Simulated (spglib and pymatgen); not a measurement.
Lu(Ni2As)2 in P4₂/mnm

Space group P4₂/mnm (No. 136); a = b = 7.1409 Å, c = 3.7152 Å, α = β = γ = 90.00°

| atom | site | symmetry | x | y | z |
|---|---|---|---|---|---|
| Lu | 2b | m.mm | 0.0000 | 0.0000 | 0.5000 |
| Ni | 8i | m.. | 0.0881 | 0.3454 | 0.0000 |
| As | 4g | m.2m | 0.2822 | 0.2822 | 0.5000 |

In the conventional cell, repeated periodically, the Ni atom at (0.0881, 0.3454, 0.0000) of the first cell is replaced by Sc; no atom relaxes.

### Question
Which space group has the crystal after this change?

### Answer
Monoclinic, point group m (order 2, from 16), Pearson symbol mP14. Geometry alone; nothing is said of energy. Sites in one of the equivalent settings:

Space group Pm (No. 6); a = 7.1409 Å, b = 3.7152 Å, c = 7.1409 Å, α = 90.00°, β = 90.00°, γ = 90.00°

```csv
atom,site,symmetry,x,y,z
Lu,1a,m,0.5000,0.0000,0.5000
Lu,1b,m,0.0000,0.5000,0.0000
Ni,1b,m,0.1546,0.5000,0.5881
Ni,1b,m,0.8454,0.5000,0.4119
Ni,1a,m,0.9119,0.0000,0.6546
Sc,1a,m,0.0881,0.0000,0.3454
Ni,1a,m,0.6546,0.0000,0.9119
Ni,1a,m,0.3454,0.0000,0.0881
Ni,1b,m,0.4119,0.5000,0.8454
Ni,1b,m,0.5881,0.5000,0.1546
As,1b,m,0.7178,0.5000,0.7178
As,1b,m,0.2822,0.5000,0.2822
As,1a,m,0.7822,0.0000,0.2178
As,1a,m,0.2178,0.0000,0.7822
```

Coordinates from mp-1104964 of the Materials Project (computed, not measured). By spglib and pymatgen, symprec 0.01 Å.
